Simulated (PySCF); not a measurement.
Gas-phase reaction: SiF₃OH + 2 HF + 2 H₂SiO = SiF(OH)₃ + 2 SiH₂F₂

Computed with PySCF and rigid-rotor harmonic-oscillator thermochemistry at 1 bar. † marks an energy on the PBE0/def2-TZVP geometry and frequencies; other levels use their own. MP2 freezes the core. All species are closed-shell singlets. SiF₃OH, H₂SiO, SiF(OH)₃: computed as isolated molecules; such fragments, hydroxides, amides, oligomers or adducts are transient or little studied in the gas. MP2 isn't extrapolated to the basis-set limit. Warning, point group unlike the PBE0 one: SiF(OH)₃ (PBE/def2-SVP).

PBE0/def2-QZVP† gives ΔH°(298 K) = -671 kJ.

Problem. What do MP2/def2-SVP†, PBE/def2-SVP, M06-2X/def2-TZVP† give?

Solution. MP2/def2-SVP†: -649 kJ; PBE/def2-SVP: -651 kJ; M06-2X/def2-TZVP†: -711 kJ. For scale, ΔH°(298 K) is -671 kJ at this level, -684 kJ at ωB97M-V/def2-TZVP†, and runs from -766 to -443 kJ over the 20 levels computed.
